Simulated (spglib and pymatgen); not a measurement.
**LiV3O4 in I4/mmm**

Space group I4/mmm (No. 139); a = 4.1848 Å, b = 4.1848 Å, c = 8.4229 Å, α = 90.00°, β = 90.00°, γ = 90.00°

```csv
atom,site,symmetry,x,y,z
Li,2a,4/mmm,0.0000,0.0000,0.0000
V,2b,4/mmm,0.0000,0.0000,0.5000
V,4d,-4m2,0.0000,0.5000,0.2500
O,4c,mmm.,0.0000,0.5000,0.0000
O,4e,4mm,0.0000,0.0000,0.2487
```

The cell is strained by -2 % along [111]; perpendicular directions and fractional coordinates are kept.

Problem. What space group results, and how do the sites split?

Solution. Monoclinic, point group 2/m (order 4, from 16), Pearson symbol mS16. Sites in one of the equivalent settings:

Space group C2/m (No. 12); a = 5.879 Å, b = 5.918 Å, c = 5.044 Å, α = 90.00°, β = 124.55°, γ = 90.00°

```
atom  site  symmetry       x       y       z
----  ----  --------  ------  ------  ------
Li      2a       2/m  0.0000  0.0000  0.0000
V       2b       2/m  0.0000  0.5000  0.0000
V       4h         2  0.5000  0.2500  0.5000
O       4e        -1  0.2500  0.2500  0.0000
O       4i         m  0.2487  0.0000  0.4973
```

Coordinates from mp-1222538 of the Materials Project (computed, not measured). By spglib and pymatgen, symprec 0.01 Å.
